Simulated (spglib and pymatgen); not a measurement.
# CeCuSi2Pd in I-4m2

Space group I-4m2 (No. 119); a = b = 4.1459 Å, c = 9.9640 Å, α = β = γ = 90.00°

| atom | site | symmetry | x | y | z |
|---|---|---|---|---|---|
| Ce | 2b | -4m2 | 0.0000 | 0.0000 | 0.5000 |
| Si | 4e | 2mm. | 0.0000 | 0.0000 | 0.1193 |
| Cu | 2c | -4m2 | 0.0000 | 0.5000 | 0.2500 |
| Pd | 2d | -4m2 | 0.5000 | 0.0000 | 0.2500 |

All Cu atoms are moved by 0.15 Å along [010], the rest is kept.

**Question.** Give the symmetry of the changed crystal and its independent sites.

**Answer.** Monoclinic, point group m (order 2, from 8), Pearson symbol mS10. Sites in one of the equivalent settings:

Space group Cm (No. 8); a = 10.792 Å, b = 4.146 Å, c = 4.146 Å, α = 90.00°, β = 112.59°, γ = 90.00°

| atom | site | symmetry | x | y | z |
|---|---|---|---|---|---|
| Ce | 2a | m | 0.0000 | 0.5000 | 0.5000 |
| Si | 2a | m | 0.8807 | 0.0000 | 0.8807 |
| Si | 2a | m | 0.1193 | 0.0000 | 0.1193 |
| Cu | 2a | m | 0.2500 | 0.5000 | 0.2862 |
| Pd | 2a | m | 0.7500 | 0.5000 | 0.7500 |

Coordinates from mp-1226625 of the Materials Project (computed, not measured). (spglib and pymatgen; tolerance 0.01 Å.)
